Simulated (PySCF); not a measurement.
Gas-phase reaction: (CH3)3Si + 5 CH3SiH3 → 3 Si2H5 + 4 C2H6

Energies from PySCF, thermal terms from the rigid-rotor harmonic-oscillator model, ideal gas at 1 bar. † marks an energy on the PBE0/def2-TZVP geometry and frequencies. CCSD(T) freezes the core. Open shells (unrestricted): (CH3)3Si (multiplicity 2), Si2H5 (multiplicity 2); the rest are closed-shell singlets. B3LYP is the form with VWN-RPA correlation. (CH3)3Si, Si2H5: computed as isolated molecules; such fragments, hydroxides, amides, oligomers or adducts are transient or little studied in the gas. CCSD(T) isn't extrapolated to the basis-set limit.

HF/def2-TZVP† gives ΔH°(298 K) = 368 kJ.

**Question.** What do CCSD(T)/def2-SVP†, ωB97M-V/def2-TZVP†, B3LYP/def2-TZVP† give?

**Answer.** CCSD(T)/def2-SVP†: 374 kJ; ωB97M-V/def2-TZVP†: 481 kJ; B3LYP/def2-TZVP†: 419 kJ. For scale, ΔH°(298 K) is 368 kJ at this level, 481 kJ at ωB97M-V/def2-TZVP†, and runs from 264 to 481 kJ over the 19 levels computed.
